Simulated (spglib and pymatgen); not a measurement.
This cell was written in a non-standard basis with a shifted origin.

```xyz
16
Lattice="-6.4154 4.4232 -16.9119 0.6827 -5.7859 24.4489 2.1062 5.6203 -15.2990" Properties=species:S:1:pos:R:3 pbc="T T T"
Ge    -2.1549    -0.2712     6.3078
Ge    -2.9639     0.8231     2.5934
Ge    -0.3902     1.1846     3.0805
Ge    -2.4681    -1.1070     8.5828
Ge     1.7948    -0.5027     9.3738
Ge    -2.1266     3.0575    -3.4889
Ge    -1.6591    -2.2013    12.2972
Ge     2.1038     0.3217     7.1298
Pt     0.1624     0.4526     5.5721
Pt    -4.7854    -1.8308     9.3185
Pt    -4.1571    -0.1542     4.7545
Pt    -0.4660    -1.2240    10.1361
Sm    -3.4901     1.8075    -0.6266
Sm    -1.1329    -3.1857    15.5172
Sm     1.3230    -1.7617    12.8009
Sm     0.4694    -4.0396    19.0016
```

Task: Find the space group, the conventional cell and the occupied Wyckoff positions.

Result: Orthorhombic, point group mmm, Pearson symbol oI32; the primitive cell holds 16 atoms. Sites, in one of the equivalent choices of origin:

Space group Immm (No. 71); a = 4.401 Å, b = 8.755 Å, c = 16.434 Å, α = 90.00°, β = 90.00°, γ = 90.00°

| atom | site | symmetry | x | y | z |
|---|---|---|---|---|---|
| Sm | 4h | m2m | 0.5000 | 0.2381 | 0.0000 |
| Sm | 4j | mm2 | 0.5000 | 0.0000 | 0.2026 |
| Ge | 4i | mm2 | 0.0000 | 0.0000 | 0.0743 |
| Ge | 4j | mm2 | 0.0000 | 0.5000 | 0.0733 |
| Ge | 8l | m.. | 0.0000 | 0.1510 | 0.3012 |
| Pt | 8l | m.. | 0.0000 | 0.2534 | 0.1492 |

Coordinates from mp-1005755 of the Materials Project (computed, not measured). Analysis: spglib and pymatgen, 0.01 Å.
